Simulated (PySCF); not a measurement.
Gas-phase reaction: 4 SiH3 + C5H8 (cyclic) + C3H4 (allene) ⇌ 4 vinylsilane

Computed with PySCF and rigid-rotor harmonic-oscillator thermochemistry at 1 bar. † marks an energy on the PBE0/def2-TZVP geometry and frequencies; other levels use their own. CCSD(T) freezes the core. 6-31G* has spherical d functions here. Open shells (unrestricted): SiH3 (multiplicity 2); the rest are closed-shell singlets. CCSD(T) isn't extrapolated to the basis-set limit.

| level | ΔH°(298 K), kJ |
|---|---|
| CCSD(T)/def2-SVP† | -566 |
| HF/6-31G* | -469 |
| HF/def2-TZVP† | … |
| PBE/def2-SVP | … |
| PBE0/def2-SVP† | … |
| PBE0/def2-TZVP | -564 |
| r2SCAN/def2-TZVP† | -564 |
| ωB97M-V/def2-TZVP† | … |
| ωB97X-V/def2-TZVP† | -634 |

### Question
What belongs in the gaps?

### Answer

- HF/def2-TZVP†, ΔH°(298 K), kJ: -488
- PBE/def2-SVP, ΔH°(298 K), kJ: -541
- PBE0/def2-SVP†, ΔH°(298 K), kJ: -541
- ωB97M-V/def2-TZVP†, ΔH°(298 K), kJ: -646
